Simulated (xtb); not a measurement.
Harmonic IR lines of one isomer of C₂H₂O₂, unscaled. These are GFN2-xTB in xtb 6.7.1 values and carry that method's errors.

wavenumber (cm⁻¹): 189 (w), 213 (w), 338 (w), 1195 (m), 1408 (w), 2289 (vs)

Question: Which structure gives these lines?
A. `O=CC=O`
B. `O=C1CO1`
C. `O=C=CO`

Answer: C, `O=C=CO`
